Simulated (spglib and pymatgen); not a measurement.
## InSnBr3: one structure

Input:

```cif
data_Br6In2Sn2
_chemical_formula_sum 'In2 Sn2 Br6'
_space_group_name_H-M_alt 'P 1'
_space_group_IT_number 1
_cell_length_a 8.25950
_cell_length_b 8.25950
_cell_length_c 8.25950
_cell_angle_alpha 59.351
_cell_angle_beta 59.351
_cell_angle_gamma 59.351
loop_
_space_group_symop_operation_xyz
  'x, y, z'
loop_
_atom_site_label
_atom_site_type_symbol
_atom_site_fract_x
_atom_site_fract_y
_atom_site_fract_z
_atom_site_occupancy
In1 In 0.29416 0.29416 0.29416 1
In2 In 0.79416 0.79416 0.79416 1
Sn1 Sn 0.99729 0.99729 0.99729 1
Sn2 Sn 0.49729 0.49729 0.49729 1
Br1 Br 0.85856 0.21624 0.66224 1
Br2 Br 0.21624 0.66224 0.85856 1
Br3 Br 0.66224 0.85856 0.21624 1
Br4 Br 0.35856 0.16224 0.71624 1
Br5 Br 0.71624 0.35856 0.16224 1
Br6 Br 0.16224 0.71624 0.35856 1
```

Problem. Reduce this cell to its standard setting and name the space group.

Solution. Trigonal, point group 3m, Pearson symbol hR10; the primitive cell holds 10 atoms. Sites, in one of the equivalent choices of origin:

Space group R3c, hexagonal axes (No. 161); a = 8.1783 Å, b = 8.1783 Å, c = 20.3303 Å, α = 90.00°, β = 90.00°, γ = 120.00°

```tsv
atom	site	symmetry	x	y	z
In	6a	3.	0.0000	0.0000	0.2058
Sn	6a	3.	0.0000	0.0000	0.0027
Br	18b	1	0.0538	0.3039	0.0877
```

The structure is the DFT-relaxed one (GGA, GGA+U or r2SCAN) of Materials Project entry mp-998555. Worked out with spglib and pymatgen to 0.01 Å.
